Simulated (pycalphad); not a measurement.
An equivalent pycalphad script:

```python
from pycalphad import Database, equilibrium, calculate, variables as v
import numpy as np
db = Database('COST507.tdb')
comps = ['FE', 'TI', 'VA']
phases = ['BCC_A2', 'FCC_A1', 'FETI', 'HCP_A3', 'LAVES_C14', 'LIQUID']
eq = equilibrium(db, comps, phases, {v.X('TI'): 0.8175, v.T: np.arange(2150, 499, -40), v.P: 101325, v.N: 1}, output=['HM', 'SM'])
```

All values are pycalphad results on the COST 507 light-alloy database (1999) (1 atm), not direct measurements. These are 1990s assessments: newer ones move some temperatures and phases. Phase fractions are per mole of atoms. Kinetics are ignored, which matters at the lower temperatures.

Results at three of the temperatures:

```
T = 1750.00 K, P = 101325 Pa, N = 1 mol of atoms
G = -116238 J/mol, H = 54000 J/mol, S = 97.28 J/(mol K)  (SER reference)
chemical potentials (J/mol): Fe -160901, Ti -106267
phase             fraction      x(Fe)      x(Ti)
LIQUID              1.0000     0.1825     0.8175
```

```
T = 1190.00 K, P = 101325 Pa, N = 1 mol of atoms
G = -67421 J/mol, H = 24802 J/mol, S = 77.50 J/(mol K)  (SER reference)
chemical potentials (J/mol): Fe -97544, Ti -60697
phase             fraction      x(Fe)      x(Ti)
BCC_A2              1.0000     0.1825     0.8175
```

```
T = 910.00 K, P = 101325 Pa, N = 1 mol of atoms
G = -46923 J/mol, H = 15407 J/mol, S = 68.49 J/(mol K)  (SER reference)
chemical potentials (J/mol): Fe -79863, Ti -39569
phase             fraction      x(Fe)      x(Ti)
BCC_A2              0.8692     0.1347     0.8653
FETI                0.1308     0.5000     0.5000
```

Changes of the phase set, refined by bisection:

```tsv
T (K)	phases above	phases below
1562.8	liquid	bcc + liquid
1410.7	bcc + liquid	bcc
1144.1	bcc	bcc + FETI
849.4	bcc + FETI	FETI + hcp
```

Database names, with the compositions (at.%) that they take in these runs: FETI: Fe 50 Ti 50. BCC_A2 is bcc.
